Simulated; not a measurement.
# Stack of Ti2NOS MXene under V2CCl2 MXene, shifted by a third of the diagonal in a perpendicular field, part 3 of 4

Aim: how the stack of Ti2NOS MXene under V2CCl2 MXene, shifted by a third of the diagonal screens a field along its normal, and what the field does to its bands. A positive field points along +c.

Plane-wave DFT, PBE-D3(BJ), built-in PAW (the session's first sound run).

So far. Step 6 (Single point, field 0.15 V/Å): The dipole is 0.157 e·Å, 0.103 e·Å from its value without field.

## Step 7: Atoms held, field 0.25 V/Å

File input.yaml:

```yaml
crystal:
  lattice:
    - [3.0852518008, 0.0, 0.0]
    - [-1.5426259004, 2.6719064366, 0.0]
    - [0.0, 0.0, 31.3046846875]
  atoms:
    - { symbol: S, position: [0.3333333333, 0.6666666667, 0.2874969063] }
    - { symbol: Ti, position: [0.6666666667, 0.3333333333, 0.3374607948] }
    - { symbol: "N", position: [0.0, 0.0, 0.375574819] }
    - { symbol: Ti, position: [0.3333333333, 0.6666666667, 0.4148093871] }
    - { symbol: O, position: [0.6666666667, 0.3333333333, 0.4439205069] }
    - { symbol: Cl, position: [0.6666666667, 0.3333333333, 0.5422175656] }
    - { symbol: V, position: [0.0, 0.0, 0.5955719432] }
    - { symbol: C, position: [0.3333333333, 0.6666666667, 0.6272287512] }
    - { symbol: V, position: [0.6666666667, 0.3333333333, 0.6585551714] }
    - { symbol: Cl, position: [0.0, 0.0, 0.7125030937] }
kpoints:
  mp_grid: { grid: [18, 18, 1] }
  band_path:
    path: [[0, 0, 0], [0.5, 0, 0], [0.33333333, 0.33333333, 0], [0, 0, 0]]
    npoints: 16
hamiltonian:
  xc: pbe
  dispersion: d3bj
scf:
  occupations: { method: fermi_dirac, width: 0.05 }
  convergence: { dr2_threshold: 1.0e-10 }
efield:
  axis: 3
  dipole_correction: true
  ramp_position: 0.9591
  ramp_width: 0.0808
  amplitude: 0.25
output:
  write_potential: true
  write_density: true
  volumetric_format: npy
```

Run with:

```sh
> dft run input.yaml --threads 4 --pin off --max-ram 12288MiB --backend cpu --events-out ev --progress --plain --runs-dir out
```

Numbers of over 12 decimals in the logs are rounded to 6 here.

Log:

```text
[...]
Crystal: 10 atoms, lattice volume = 258.060 Å³
Basis set: ecut = 420 eV, 5025 PW (Γ)
Bands: 53, of which v1, the nominal top of the filled ones, is band 43 counted from 1 (42 counted from 0)
Symmetry: 6 space group operations
[...]
k-points: 37 of 324 (time reversal used)
[...]
k-point 0: bands = [... 39 lower, 2.1405, 3.2029, 3.3421, 3.3421, 3.5616, 3.5616, 4.0418, 4.2398, ... 6 higher]
  k-point 1: bands = [... 39 lower, 2.2556, 2.9615, 3.0955, 3.2256, 3.6741, 3.8215, 4.1555, 4.1892, ... 6 higher]
  k-point 2: bands = [... 39 lower, 2.4562, 2.4763, 2.8214, 3.2805, 3.5707, 4.0572, 4.0972, 4.2563, ... 6 higher]
  k-point 36: bands = [... 39 lower, 0.7570, 2.9066, 3.2035, 3.2215, 4.2159, 4.3125, 4.5685, 4.5839, ... 6 higher]
[key lines of the parts left out:]
SCF converged after 15 iterations
Free energy (F): -15102.288825 eV
Fermi energy:    3.497094 eV
Dipole field:    D = 0.158515 V/Å  (p = 0.226063 e·Å, saw-weighted, corrected)
```

Run time: 20 s. Hardware: 4 threads of AMD EPYC 9R14 (Zen 4), shared host; peak memory 1.1 GiB.

The dipole is 0.226 e·Å, 0.172 e·Å from its value without field.

## Step 8: Atoms held, field -0.25 V/Å

input.yaml, as its differences from that of step 7:

```diff
@@ -32,4 +32,6 @@
   ramp_width: 0.0808
-  amplitude: 0.25
+  amplitude: -0.25
 output:
+  dos: { projected: true, e_range: [-6, 5] }
+  bader: true
   write_potential: true
@@ -37 +39,2 @@
   volumetric_format: npy
+  elf: true
```

Log:

```text
[...]
Crystal: 10 atoms, lattice volume = 258.060 Å³
Basis set: ecut = 420 eV, 5025 PW (Γ)
Bands: 53, of which v1, the nominal top of the filled ones, is band 43 counted from 1 (42 counted from 0)
Symmetry: 6 space group operations
[...]
k-points: 37 of 324 (time reversal used)
[...]
--- Bader charges: 10 sites ---
  site symbol  charge [e]  shift [e]
     0      S     -0.7968     0.0005
     1     Ti      1.6762     0.0006
     2      N     -1.7196     0.0003
     3     Ti      1.9913     0.0012
     4      O     -1.1722     0.0014
     5     Cl     -0.5614     0.0007
     6      V      1.4324     0.0011
     7      C     -1.6832     0.0009
     8      V      1.4258     0.0011
     9     Cl     -0.5925     0.0006
  estimated error of the sums over rays = 6.9e-4 e
[key lines of the parts left out:]
SCF converged after 16 iterations
Free energy (F): -15102.261755 eV
Fermi energy:    3.520734 eV
Dipole field:    D = -0.082595 V/Å  (p = -0.117791 e·Å, saw-weighted, corrected)
```

Wall time 37 s (4 threads); peak memory 1.1 GiB; 2.4 min of CPU time.

The dipole is -0.118 e·Å, -0.172 e·Å from its value without field.

## Step 9: Response, atoms held

This step: plane-wave DFT, PBE-D3(BJ), built-in PAW; response to a field along the normal, atoms held.

The dipoles give the slope, and the difference of two potentials shows where the field is screened.

Numbers from this step:

```
equivalent conductor thickness p/(ε₀AE) : 15.09 Å
distance between the outer atoms        : 13.30 Å
```

Dipole of the cell against applied field:

```
applied field (V/Å)  dipole of the cell (e·Å)
             -0.250                    -0.118
             -0.030                    0.0335
              0.000                    0.0541
              0.030                    0.0748
              0.150                     0.157
              0.250                     0.226
```

Local field over the applied field, running mean. From the potentials at -0.03 and 0.03 V/Å; running mean over 2.5 Å. The local field over applied field by z:

```
z (Å)  local field over applied field
  4.5                           0.999
  5.0                           0.997
  5.5                           0.992
  6.0                           0.974
  6.5                           0.928
  7.0                           0.827
  7.5                           0.669
  8.0                           0.490
  8.5                           0.308
  9.0                           0.155
  9.5                          0.0661
 10.0                          0.0327
 10.5                          0.0220
 11.0                          0.0227
 11.5                          0.0232
 12.0                          0.0150
 12.5                         0.00741
 13.0                         0.00268
 13.5                         0.00185
 14.0                          6.5e-4
 14.5                          1.0e-4
 15.0                          3.5e-4
 15.5                          4.5e-4
 16.0                          7.4e-5
 16.5                         -5.9e-4
 17.0                         -5.3e-4
 17.5                         -6.0e-4
 18.0                        -0.00208
 18.5                        -0.00428
 19.0                        -0.00244
 19.5                         0.00833
 20.0                          0.0345
 20.5                          0.0516
 21.0                          0.0620
 21.5                          0.0874
 22.0                           0.149
 22.5                           0.258
 23.0                           0.418
 23.5                           0.601
 24.0                           0.772
 24.5                           0.899
 25.0                           0.963
 25.5                           0.988
 26.0                           0.996
 26.5                           0.999
 27.0                           1.000
```

Electrons, planar mean, per unit field. Table of induced electron density by z:

```
z (Å)  induced electron density (e/Å³ per V/Å)
  4.5                                   2.8e-6
  5.0                                   1.0e-5
  5.5                                   3.4e-5
  6.0                                   1.1e-4
  6.5                                   3.4e-4
  7.0                                   9.6e-4
  7.5                                  0.00233
  8.0                                  0.00379
  8.5                                  0.00225
  9.0                                   8.3e-4
  9.5                                   6.6e-4
 10.0                                  -7.3e-4
 10.5                                   1.2e-4
 11.0                                  -2.9e-5
 11.5                                   1.9e-4
 12.0                                   1.2e-4
 12.5                                  -1.1e-4
 13.0                                   1.7e-4
 13.5                                  -6.2e-5
 14.0                                   2.2e-5
 14.5                                  -6.6e-6
 15.0                                  -2.2e-6
 15.5                                  -1.8e-6
 16.0                                  -4.0e-6
 16.5                                   8.7e-6
 17.0                                   4.0e-5
 17.5                                  -1.6e-5
 18.0                                  -7.5e-5
 18.5                                   1.3e-5
 19.0                                   2.1e-4
 19.5                                  -8.0e-5
 20.0                                  -3.2e-4
 20.5                                 -0.00111
 21.0                                  -1.5e-4
 21.5                                  0.00120
 22.0                                  -3.6e-4
 22.5                                 -0.00166
 23.0                                 -0.00360
 23.5                                 -0.00310
 24.0                                 -0.00137
 24.5                                  -4.9e-4
 25.0                                  -1.6e-4
 25.5                                  -5.0e-5
 26.0                                  -1.5e-5
 26.5                                  -4.7e-6
 27.0                                  -1.4e-6
```

By hand: between -0.03 and 0.03 V/Å the dipole changes by 0.04126 e·Å, a slope of 0.6876 e·Å²/V. A perfect conductor of thickness t has p = ε₀AEt, so t = 180.95 × 0.6876 / 8.244 = 15.09 Å (e/ε₀ = 180.95 V·Å, A in Å²).

The induced dipole is that of a conductor 15.09 Å thick.

## Step 10: Relaxing in the field, field 0.1 V/Å

This step: plane-wave DFT, PBE-D3(BJ), built-in PAW.

Now the atoms may follow the field. A weak field makes forces of meV/Å to tens of meV/Å, so the force tolerance is set well below the usual one.

input.yaml, as its differences from that of step 8:

```diff
@@ -17,6 +17,3 @@
 kpoints:
-  mp_grid: { grid: [18, 18, 1] }
-  band_path:
-    path: [[0, 0, 0], [0.5, 0, 0], [0.33333333, 0.33333333, 0], [0, 0, 0]]
-    npoints: 16
+  mp_grid: { grid: [12, 12, 1] }
 hamiltonian:
@@ -32,6 +29,7 @@
   ramp_width: 0.0808
-  amplitude: -0.25
+  amplitude: 0.1
+relax:
+  f_tol: 0.001
+  max_steps: 60
 output:
-  dos: { projected: true, e_range: [-6, 5] }
-  bader: true
   write_potential: true
@@ -39,2 +37 @@
   volumetric_format: npy
-  elf: true
```

Log:

```text
[...]
Crystal: 10 atoms, lattice volume = 258.060 Å³
Basis set: ecut = 420 eV, 5025 PW (Γ), exchange–correlation on 48×48×432 points (8 copies of the dense FFT grid, shifted against one another)
Bands: 53, of which v1, the nominal top of the filled ones, is band 43 counted from 1 (42 counted from 0)
Symmetry: 6 space group operations
[...]
k-points: 19 of 144 (time reversal used)
[...]
SCF iter   1: F=—  HF=-15112.046934 eV  |F-HF|=—  |Δ(HF+E_count)|=         —  Δρ=1.01e-1  dr2=4.43e1  ethr=3.10e-3  p=0.070 e·Å  D=4.94e-2 V/Å  ΔV_dip=-1.55 eV  dr2_dipole=6.11e-1  V_vac-E_F(+/−)=8.24/6.97 eV  ⟨swp⟩=8.8  Hψ=4975  notcnv=0
[...]
SCF iter  15: F=-15102.268131 eV  HF=-15102.268131 eV  |F-HF|=7.91e-10  |Δ(HF+E_count)|=   1.89e-9  Δρ=9.69e-8  dr2=2.08e-11  ethr=1.00e-12  p=0.122 e·Å  D=8.57e-2 V/Å  ΔV_dip=-2.68 eV  dr2_dipole=1.56e-13  V_vac-E_F(+/−)=5.11/4.98 eV  ⟨swp⟩=7.9  Hψ=5410  notcnv=0
SCF 1 converged in 15 iterations: F = -15102.268131 eV  dr2 = 2.08e-11
[...]
relax step   1: F+E_penalty+E_count = -15102.26813145 eV  Δ(F+E_penalty+E_count) = +0.000e0 eV  max|allowed force component| = 2.023e-2 eV/Å  Δτ_max = 0.0000 Å  (15 SCF iters, accepted)
[...]
SCF iter   8: F=-15102.268145 eV  HF=-15102.268145 eV  |F-HF|=1.89e-10  |Δ(HF+E_count)|=   1.18e-9  Δρ=6.45e-8  dr2=2.69e-11  ethr=1.00e-12  p=0.122 e·Å  D=8.59e-2 V/Å  ΔV_dip=-2.69 eV  dr2_dipole=1.42e-12  V_vac-E_F(+/−)=5.11/4.98 eV  ⟨swp⟩=6.3  Hψ=5930  notcnv=0
SCF 2 converged in 8 iterations: F = -15102.268145 eV  dr2 = 2.69e-11
relax step   2: F+E_penalty+E_count = -15102.26814506 eV  Δ(F+E_penalty+E_count) = -1.361e-5 eV  max|allowed force component| = 7.261e-3 eV/Å  Δτ_max = 0.0012 Å  (8 SCF iters, accepted)
SCF iter   1: F=—  HF=-15102.267967 eV  |F-HF|=—  |Δ(HF+E_count)|=         —  Δρ=9.99e-5  dr2=1.19e-4  ethr=1.32e-6  p=0.122 e·Å  D=8.59e-2 V/Å  ΔV_dip=-2.69 eV  dr2_dipole=1.52e-5  V_vac-E_F(+/−)=5.11/4.98 eV  ⟨swp⟩=1.0  Hψ=1311  notcnv=0  defer=10
[...]
SCF iter   8: F=-15102.268148 eV  HF=-15102.268148 eV  |F-HF|=5.64e-11  |Δ(HF+E_count)|=  3.84e-10  Δρ=4.74e-8  dr2=9.95e-12  ethr=1.00e-12  p=0.123 e·Å  D=8.59e-2 V/Å  ΔV_dip=-2.69 eV  dr2_dipole=2.86e-13  V_vac-E_F(+/−)=5.10/4.98 eV  ⟨swp⟩=7.9  Hψ=5290  notcnv=0
SCF 3 converged in 8 iterations: F = -15102.268148 eV  dr2 = 9.95e-12
relax step   3: F+E_penalty+E_count = -15102.26814761 eV  Δ(F+E_penalty+E_count) = -2.552e-6 eV  max|allowed force component| = 3.067e-3 eV/Å  Δτ_max = 0.0008 Å  (8 SCF iters, accepted)
SCF iter   1: F=—  HF=-15102.267965 eV  |F-HF|=—  |Δ(HF+E_count)|=         —  Δρ=4.28e-5  dr2=1.38e-5  ethr=3.90e-7  p=0.123 e·Å  D=8.59e-2 V/Å  ΔV_dip=-2.69 eV  dr2_dipole=5.43e-7  V_vac-E_F(+/−)=5.10/4.98 eV  ⟨swp⟩=1.9  Hψ=1359  notcnv=0  defer=10
[...]
SCF iter   7: F=-15102.268148 eV  HF=-15102.268148 eV  |F-HF|=1.42e-10  |Δ(HF+E_count)|=  6.38e-10  Δρ=5.00e-8  dr2=1.63e-11  ethr=1.00e-12  p=0.123 e·Å  D=8.59e-2 V/Å  ΔV_dip=-2.69 eV  dr2_dipole=1.68e-12  V_vac-E_F(+/−)=5.10/4.98 eV  ⟨swp⟩=7.1  Hψ=4966  notcnv=0
SCF 4 converged in 7 iterations: F = -15102.268148 eV  dr2 = 1.63e-11
relax step   4: F+E_penalty+E_count = -15102.26814806 eV  Δ(F+E_penalty+E_count) = -4.435e-7 eV  max|allowed force component| = 7.325e-4 eV/Å  Δτ_max = 0.0004 Å  (7 SCF iters, accepted)
[...]
the band table was solved once a step of the walk had ended and its energy, with any forces and stress, was formed, with the checks that follow a solve (4772 applications of the Hamiltonian). They found nothing against the state; the energy, forces and stress were not computed again (output.eigenvalues in the input reference)
[...]
SCF converged after 7 iterations
Free energy (F): -15102.268148 eV
[...]
Internal energy: -15102.235156 eV  (E = F + TS)
E sigma→0 (E₀):  -15102.251652 eV
Entropy (-TS):   -0.032992 eV (-3.299 meV/atom)
Fermi energy:    3.509357 eV
Dipole field:    D = 0.085948 V/Å  (p = 0.122573 e·Å, saw-weighted, corrected)
Work function:   not extracted (applied field tilts the vacuum); planar V_es + V_field profile in the machine report
[...]
--- Forces (eV/Å), atoms counted from 1 ---
  atom   1  S      0.00000000     0.00000000     0.00002264
  atom   2  Ti     0.00000000     0.00000000    -0.00024162
  atom   3  N      0.00000000    -0.00000000    -0.00011573
  atom   4  Ti     0.00000000    -0.00000000     0.00045139
  atom   5  O     -0.00000000    -0.00000000    -0.00002287
  atom   6  Cl     0.00000000     0.00000000    -0.00073279
  atom   7  V      0.00000000    -0.00000000     0.00029159
  atom   8  C     -0.00000000    -0.00000000     0.00057946
  atom   9  V      0.00000000     0.00000000    -0.00039863
  atom  10  Cl     0.00000000    -0.00000000     0.00016362
  max |Σ_I F_I| component: 2.93e-6 eV/Å
--- Band table (eV; the first three rows and the last of 19) ---
  k-point 0: bands = [... 39 lower, 2.1575, 3.2171, 3.3539, 3.3539, 3.5659, 3.5659, 4.0513, 4.2537, ... 6 higher]
  k-point 1: bands = [... 39 lower, 2.3769, 2.7162, 2.9617, 3.2643, 3.6502, 3.9783, 4.1329, 4.2630, ... 6 higher]
  k-point 2: bands = [... 39 lower, 2.0499, 2.6231, 2.7315, 3.3511, 3.3959, 3.9862, 4.2608, 4.2890, ... 6 higher]
  k-point 18: bands = [... 39 lower, 0.7792, 2.9213, 3.2185, 3.2384, 4.2203, 4.3172, 4.5846, 4.5989, ... 6 higher]
--- Relaxed structure (4 steps of the walk, 4 accepted, 0 SCFs on fresh bases) ---
  F+E_penalty+E_count = -15102.26814806 eV   max|allowed force component| = 7.325e-4 eV/Å
  atoms:
    - { symbol: S, position: [0.333333, 0.666667, 0.287479] }
    - { symbol: Ti, position: [0.666667, 0.333333, 0.337452] }
    - { symbol: N, position: [-1.3893438253757877e-17, -2.220446049258392e-17, 0.375554] }
    - { symbol: Ti, position: [0.333333, 0.666667, 0.414791] }
    - { symbol: O, position: [0.666667, 0.333333, 0.443899] }
    - { symbol: Cl, position: [0.666667, 0.333333, 0.542238] }
    - { symbol: V, position: [-1.3854762317198025e-17, -2.220446049258391e-17, 0.595603] }
    - { symbol: C, position: [0.333333, 0.666667, 0.627240] }
    - { symbol: V, position: [0.666667, 0.333333, 0.658596] }
[...]
```

It took 19 s on 4 threads; peak memory 0.84 GiB; 73 s of CPU time.

No atom moved by 0.005 Å in the relaxation.

Numbers from this step:

| Property | Result |
| --- | --- |
| energy at zero smearing | -15102.2517 eV |
| dipole along the normal | 0.1226 e·Å |

The relaxation took 4 steps and lowered the energy by 1.7e-5 eV; the largest force on the free atoms ends at 7.3e-4 eV/Å.

The dipole is 0.123 e·Å, 0.0684 e·Å from its value without field.

## Step 11: Field on, atoms free, field -0.1 V/Å

The opposite sign, again from the field-free geometry; the difference of the two cancels what relaxes without a field.

input.yaml, as its differences from that of step 10:

```diff
@@ -29,3 +29,3 @@
   ramp_width: 0.0808
-  amplitude: 0.1
+  amplitude: -0.1
 relax:
```

Log:

```text
[...]
Crystal: 10 atoms, lattice volume = 258.060 Å³
Basis set: ecut = 420 eV, 5025 PW (Γ), exchange–correlation on 48×48×432 points (8 copies of the dense FFT grid, shifted against one another)
Bands: 53, of which v1, the nominal top of the filled ones, is band 43 counted from 1 (42 counted from 0)
Symmetry: 6 space group operations
[...]
- { symbol: Ti, position: [0.333333, 0.666667, 0.414787] }
    - { symbol: O, position: [0.666667, 0.333333, 0.443896] }
    - { symbol: Cl, position: [0.666667, 0.333333, 0.542235] }
    - { symbol: V, position: [-1.3864858862485105e-17, -2.220446049258391e-17, 0.595589] }
    - { symbol: C, position: [0.333333, 0.666667, 0.627258] }
    - { symbol: V, position: [0.666667, 0.333333, 0.658564] }
[...]
[key lines of the parts left out:]
SCF converged after 6 iterations
Free energy (F): -15102.257446 eV
Fermi energy:    3.515111 eV
Dipole field:    D = -0.010915 V/Å  (p = -0.015567 e·Å, saw-weighted, corrected)
```

The job ended after 18 s (4 threads; peak memory 0.83 GiB; 68 s of CPU time).

No atom moved by 0.005 Å in the relaxation.

Numbers from this step:

```
energy at zero smearing : -15102.2410 eV
dipole along the normal : -0.01557 e·Å
```

The relaxation took 4 steps and lowered the energy by 1.7e-5 eV; the largest force on the free atoms ends at 5.5e-4 eV/Å.

The dipole is -0.0156 e·Å, -0.0697 e·Å from its value without field.

[end of part 3 of 4]

[Logs are printed without paths, hosts, clocks, repeated set-up lines and the standing remarks that a program may print on its own settings, such as how far it seeks lower states.]

[Hosts, paths, dates, database ids (printed as entryN), source tags and the programs' standing remarks are cut or masked in the printed files.]

[Maps of the electrostatic potential energy from the program leave out the sawtooth potential of an applied field or a dipole correction, so their vacuum need not be flat; planar profiles and work functions include it.]
